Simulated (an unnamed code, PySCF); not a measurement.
Reaction (SMILES): NC1CCCCC1 → N[C]1CCCCC1 + H atom (the C-H bond at the site shown breaks; other sites are not compared here)
Geometries: B3LYP-D3(BJ)/def2-TZVP minima from the unnamed code, one conformer each, not searched for the lowest. Frequencies are from the unnamed code or PySCF.

Property: bond dissociation energy (enthalpy at 298 K, with B3LYP-D3(BJ) rigid-rotor harmonic-oscillator terms), in kcal/mol. Correlated levels leave the core frozen unless marked. Open shells are spin-unrestricted. Spin-orbit coupling is left out. Non-relativistic. Basis-set limits of correlation are two-point, X^-3; Hartree-Fock from the larger set. The bracket is a focal-point correction in the basis named.

| level | program | bond dissociation energy (kcal/mol) |
|---|---|---|
| revPBE-D3(BJ)/def2-TZVPD | unnamed code + dftd3 | 83.1 |
| revPBE-D4/def2-TZVPD | unnamed code + dftd4 | 83.4 |
| B97M-V/def2-TZVPD | unnamed code | [?] |
| B3LYP-D3(BJ)/def2-TZVPD | unnamed code + dftd3 | [?] |
| PBE0-D4/def2-TZVP | unnamed code + dftd4 | 85.3 |
| CAM-B3LYP-D3(BJ)/def2-TZVPD | unnamed code + dftd3 | 87.6 |
| B2GP-PLYP/def2-TZVPD | unnamed code | 87.8 |
| RPA@PBE/cc-pVTZ | unnamed code | 90.4 |
| CCSD/STO-3G | unnamed code | 107.3 |
| CCSD/cc-pVTZ | unnamed code | [?] |
| RI-MP2/CBS(cc-pVTZ,cc-pVQZ)+[CCSD(T)-MP2]/cc-pVTZ | unnamed code | 92.2 |

Problem. Some entries are withheld; supply them.

Solution. 
- B97M-V/def2-TZVPD, bond dissociation energy (kcal/mol): 87.4
- B3LYP-D3(BJ)/def2-TZVPD, bond dissociation energy (kcal/mol): 86.8
- CCSD/cc-pVTZ, bond dissociation energy (kcal/mol): 90.5
